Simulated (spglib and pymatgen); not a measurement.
## Hg2P3Cl in C2/c

Space group C2/c (No. 15); a = 7.915 Å, b = 8.894 Å, c = 7.696 Å, α = γ = 90.00°, β = 97.99°

| atom | site | symmetry | x | y | z |
|---|---|---|---|---|---|
| Hg | 8f | 1 | 0.2254 | 0.3640 | 0.1692 |
| P | 8f | 1 | 0.1162 | 0.0571 | 0.4728 |
| P | 4e | 2 | 0.0000 | 0.1936 | 0.2500 |
| Cl | 4e | 2 | 0.0000 | 0.6279 | 0.2500 |

Q: Do the factor-group analysis of the Γ-point phonons.

A: Point group 2/m, 12 atoms in the primitive cell, 36 modes. Γ = 8Ag + 10Bg + 8Au + 10Bu. Acoustic: Au + 2Bu. IR active: 7Au + 8Bu. Raman active: 8Ag + 10Bg. Silent: none. (Labels as in phonopy's character tables, standard setting.)

Coordinates from mp-28875 of the Materials Project (computed, not measured). (spglib and pymatgen; tolerance 0.01 Å.)
